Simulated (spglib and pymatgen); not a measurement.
```
ScAlGe
1.0
    1.95695    -4.97715     0.00000
    1.95695     4.97715     0.00000
    0.00000     0.00000     5.51324
Sc Al Ge
2 2 2
Direct
  0.68783   0.31217   0.25000
  0.31217   0.68783   0.75000
  0.00000   0.00000   0.50000
  0.00000   0.00000   0.00000
  0.38544   0.61456   0.25000
  0.61456   0.38544   0.75000
```

**Question.** Give the reciprocal lattice vectors (with 2π) and the volume of the Brillouin zone.

**Answer.** rows in 1/Å:
```
 1.6054  -0.6312   0.0000
 1.6054   0.6312   0.0000
 0.0000   0.0000   1.1397
```

Zone volume 2.310 Å⁻³.

**Question.** Reduce the Γ-centred 12×12×8 Monkhorst–Pack mesh by symmetry and time reversal: how many points are left?

**Answer.** 215 of 1152.

Coordinates from mp-1077599 of the Materials Project (computed, not measured). Worked out with spglib and pymatgen to 0.01 Å.
